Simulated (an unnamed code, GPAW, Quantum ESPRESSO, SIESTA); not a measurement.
Code comparison for LiMg6Mo (P1, 8 atoms in the cell)

Self-consistent single point, at a second geometry (lattice scaled by 0.98). First geometry:

```yaml
crystal:
  lattice:
    - [4.92169, 0.00000, 0.00000]
    - [0.00000, 3.05482, 5.33328]
    - [0.00000, -3.05482, 5.33328]
  atoms:
    - { symbol: Li, position: [0.00598, 0.91746, 0.92647] }
    - { symbol: Mg, position: [0.03539, 0.88034, 0.41510] }
    - { symbol: Mg, position: [0.99282, 0.44879, 0.90405] }
    - { symbol: Mg, position: [0.00995, 0.40273, 0.44797] }
    - { symbol: Mg, position: [0.48738, 0.57180, 0.07450] }
    - { symbol: Mg, position: [0.50240, 0.07744, 0.57974] }
    - { symbol: Mg, position: [0.49885, 0.09563, 0.06500] }
    - { symbol: Mo, position: [0.46723, 0.60581, 0.58716] }
```

Shared settings, as the unnamed code writes them: kpoints.mp_grid.grid = 3 3 3; scf.occupations.method = fermi_dirac; scf.occupations.width = 0.05 eV. Potentials and cutoffs stand in the table.

```tsv
code	model	ΔF from the first geometry (meV/atom)	pressure (GPa)	largest force (eV/Å)	cutoff
GPAW	PBEsol, GPAW PAW datasets PBEsol (made by gpaw-setup)	13.2	3.61	2.128	800 eV
SIESTA	GGA PBEsol, numerical atomic orbitals DZP, PseudoDojo PBEsol standard norm-conserving potentials (rewritten from UPF to PSML)	26.1	5.93	–	grid 350 Ry
Quantum ESPRESSO	PBEsol, PseudoDojo standard norm-conserving (PBESOL) pseudopotentials	13.3	3.60	2.128	85 Ry
unnamed code	PBEsol, PAW files made with PBE	12.7	3.53	2.119	420 eV
```

Size of the force on each atom (eV/Å): Sizes of forces hide their directions.

```
code                Li1    Mg2    Mg3    Mg4    Mg5    Mg6    Mg7    Mo8
----------------  -----  -----  -----  -----  -----  -----  -----  -----
GPAW              0.202  1.853  0.507  0.486  0.905  0.285  0.259  2.128
Quantum ESPRESSO  0.202  1.848  0.506  0.486  0.904  0.282  0.260  2.128
unnamed           0.202  1.842  0.506  0.486  0.901  0.282  0.257  2.119
```

A dash marks a value that a program does not give, or that is left out as unsure.

On the unnamed code's run: spin polarisation is off.

The spread over the programs that give each value: ΔF from the first geometry within 13.4 meV/atom; pressure within 2.40 GPa; largest force within 0.009 eV/Å.

SIESTA uses small atom-centred bases, whose incompleteness enters pressures, forces and empty levels differently from a plane-wave cutoff. The unnamed code's pressure is given at a fixed set of plane waves, as the other plane-wave codes print theirs. In the pressure, SIESTA (by 2.33) lies more than 1 GPa from the median of the plane-wave programs.

The shared mesh is coarse (it stands for a supercell whose shortest vector is 14 Å), so the values are not converged in it.

The starting cell comes from a database of computed structures (which also holds hypothetical and non-ambient phases and stackings), without a prior relaxation at this level. Its atoms were displaced at random from the sites of space group no. 38. For this run, on top of that: lattice scaled by 0.98.

Left out of this page: CP2K (unsound by tests on forces, stress, charge or solver warnings).

Keys are those of the unnamed code.
